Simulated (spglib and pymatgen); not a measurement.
ZrCuGe: one structure

An unreduced description of a crystal follows.

```cif
data_Cu4Ge4Zr4
_chemical_formula_sum 'Cu4 Ge4 Zr4'
_space_group_name_H-M_alt 'P 1'
_space_group_IT_number 1
_cell_length_a 3.99349
_cell_length_b 6.55914
_cell_length_c 9.87008
_cell_angle_alpha 48.352
_cell_angle_beta 90.000
_cell_angle_gamma 90.000
loop_
_space_group_symop_operation_xyz
  'x, y, z'
loop_
_atom_site_label
_atom_site_type_symbol
_atom_site_fract_x
_atom_site_fract_y
_atom_site_fract_z
_atom_site_occupancy
Cu1 Cu 0.10522 0.31254 0.14498 1
Cu2 Cu 0.10522 0.46974 0.48778 1
Cu3 Cu 0.60522 0.12246 0.98778 1
Cu4 Cu 0.60522 0.96526 0.64498 1
Ge1 Ge 0.10522 0.89726 0.16545 1
Ge2 Ge 0.60522 0.53774 0.96731 1
Ge3 Ge 0.10522 0.09540 0.46731 1
Ge4 Ge 0.60522 0.33960 0.66545 1
Zr1 Zr 0.10522 0.53012 0.76260 1
Zr2 Zr 0.60522 0.90488 0.37016 1
Zr3 Zr 0.10522 0.92256 0.87016 1
Zr4 Zr 0.60522 0.51244 0.26260 1
```

Task: Find the space group, the conventional cell and the occupied Wyckoff positions.

Result: Orthorhombic, point group mmm, Pearson symbol oP12; the primitive cell holds 12 atoms. Sites, in one of the equivalent choices of origin:

Space group Pnma (No. 62); a = 6.559 Å, b = 3.993 Å, c = 7.375 Å, α = β = γ = 90.00°

```tsv
atom	site	symmetry	x	y	z
Zr	4c	.m.	0.0088	0.2500	0.8038
Cu	4c	.m.	0.1736	0.2500	0.4214
Ge	4c	.m.	0.2788	0.2500	0.0991
```

Structure: Materials Project mp-1103123, relaxed with DFT. Analysis: spglib and pymatgen, 0.01 Å.
